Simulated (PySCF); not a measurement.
Gas-phase reaction: 3 Sn(CH₃)₄ + 2 C₃H₆ (propylene) = 3 SnH₂ + 6 C₃H₇ (n-propyl)

Computed with PySCF and rigid-rotor harmonic-oscillator thermochemistry at 1 bar. † marks an energy on the PBE0/def2-TZVP geometry and frequencies. MP2 freezes the core. Open shells (unrestricted): C₃H₇ (n-propyl) (multiplicity 2); the rest are closed-shell singlets. B3LYP is the form with VWN-RPA correlation. Sn: scalar-relativistic def2 core potential, no spin-orbit coupling. SnH₂: computed as isolated molecules; such fragments, hydroxides, amides, oligomers or adducts are transient or little studied in the gas. MP2 isn't extrapolated to the basis-set limit.

BLYP/def2-TZVP† gives ΔH°(298 K) = 1127 kJ.

Task: What do MP2/def2-TZVPP†, B3LYP/def2-TZVP†, r2SCAN/def2-TZVP† give?

Result: MP2/def2-TZVPP†: 1452 kJ; B3LYP/def2-TZVP†: 1145 kJ; r2SCAN/def2-TZVP†: 1198 kJ. For scale, ΔH°(298 K) is 1127 kJ at this level, 1307 kJ at ωB97M-V/def2-TZVP†, and runs from 551 to 1452 kJ over the 16 levels computed.
